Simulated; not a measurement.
Input and output of a self-consistent single point for GaN (P6_3mc, 8 atoms in the cell) (unnamed code).

Method of the run: PBE (plane waves, PAW; the unnamed code).

```
CELL_PARAMETERS angstrom
      3.12216     0.00000     0.00000
     -1.56108     2.70387     0.00000
      0.00000     0.00000    10.22117
ATOMIC_POSITIONS crystal
  Ga 0.00000 0.00000 0.00000
  Ga 0.00000 0.00000 0.50000
  Ga 0.66667 0.33333 0.75018
  Ga 0.33333 0.66667 0.25018
  N  0.00000 0.00000 0.81216
  N  0.00000 0.00000 0.31216
  N  0.66667 0.33333 0.56329
  N  0.33333 0.66667 0.06329
```

Reference input (self-consistent single point, DFT, PBE, plane waves, default PAW files): basis.ecutwfc = 30.9 Ry; kpoints.mp_grid.grid = 6 6 2; hamiltonian.xc = pbe; hamiltonian.pseudopotentials = {kind: paw} (the program's default PAW files); scf.occupations.method = methfessel_paxton; scf.occupations.width = 0.0037 Ry. This run's input differs from it in these lines:

Input for the unnamed code:
```diff
@@ -16,3 +16,3 @@
 basis:
-  ecutwfc: 30.9 Ry
+  ecutwfc: 21.7 Ry
 kpoints:
```

Log, with long lists cut:

```
SCF iter   1: F=—  HF=-16669.537937 eV  |F-HF|=—  |Δ(HF+E_count)|=         —  Δρ=1.04e-2  dr2=2.87e-2  ethr=1.77e-3  ⟨swp⟩=6.1  Hψ=2172  notcnv=0
all-band conjugate gradients solve this SCF's bands
preconditioner: auto → Resta (q_TF=auto, 2.647 Å⁻¹)
SCF iter   2: F=—  HF=-16669.518349 eV  |F-HF|=—  |Δ(HF+E_count)|=   1.96e-2  S|Δr|=    0.00e0  Δρ=6.16e-3  dr2=1.03e-2  ethr=3.98e-5  ⟨swp⟩=2.1  Hψ=1299  notcnv=0  defer=45
   [... lines left out ...]
SCF iter   6: F=—  HF=-16669.522699 eV  |F-HF|=—  |Δ(HF+E_count)|=   5.75e-5  S|Δr|=    0.00e0  Δρ=2.81e-5  dr2=6.42e-7  ethr=1.62e-8  ⟨swp⟩=2.0  Hψ=1075  notcnv=0  defer=45
SCF iter   7: F=—  HF=-16669.522699 eV  |F-HF|=—  |Δ(HF+E_count)|=   3.38e-7  S|Δr|=    0.00e0  Δρ=1.49e-5  dr2=1.89e-7  ethr=1.39e-10  ⟨swp⟩=9.1  Hψ=2555  notcnv=0
SCF iter   8: F=-16669.522699 eV  HF=-16669.522699 eV  |F-HF|=6.18e-9  |Δ(HF+E_count)|=   4.67e-9  S|Δr|=    0.00e0  Δρ=4.50e-6  dr2=1.64e-8  ethr=1.39e-10  ⟨swp⟩=4.3  Hψ=1910  notcnv=0
SCF 1 converged in 8 iterations: F = -16669.522699 eV  dr2 = 1.64e-8
Stability not checked (fill_not_monotonic)
Free energy (F): -16669.522699 eV
Internal energy: -16669.522699 eV  (E = F + TS)
E sigma→0 (E₀):  -16669.522699 eV
Fermi energy:    11.638820 eV
--- Forces (eV/Å), atoms counted from 1 ---
  atom   1  Ga     0.00000000     0.00000000     0.04723644
  atom   2  Ga    -0.00000000     0.00000000     0.04723644
  atom   3  Ga     0.00000000     0.00000000    -0.01311966
  atom   4  Ga    -0.00000000    -0.00000000    -0.01311966
  atom   5  N     -0.00000000    -0.00000000     0.17476722
   [... lines left out ...]
  atom   8  N     -0.00000000    -0.00000000    -0.20888441
--- Stress (GPa, compression-positive) ---
       19.131282       0.000000      -0.000000
        0.000000      19.131282      -0.000000
       -0.000000      -0.000000      18.538728
  P = ⅓ Tr σ = 18.9338 GPa (189.338 kbar)
  The stress holds the Pulay correction. Without it, at fixed plane waves, as pw.x and ABINIT print it: P = -4.1944 GPa
```

The run converged in 8 iterations. Against the reference run the free energy goes up by 214 meV/atom, the pressure goes from 17.98 to 18.93 GPa, the largest force goes from 0.196 to 0.209 eV/Å and the gap on the mesh goes from 2.167 to 2.151 eV.

The starting cell was generated: these elements placed on a structure prototype, without a prior relaxation; it need not be a known phase or ordering of this composition. Its lattice was rescaled by a random factor within 2.5 % of one. The unnamed code's pressure includes its estimate of the finite-basis (Pulay) stress. Without the estimate this run gives -4.19 GPa. The cutoff lies below the one recommended for these files.
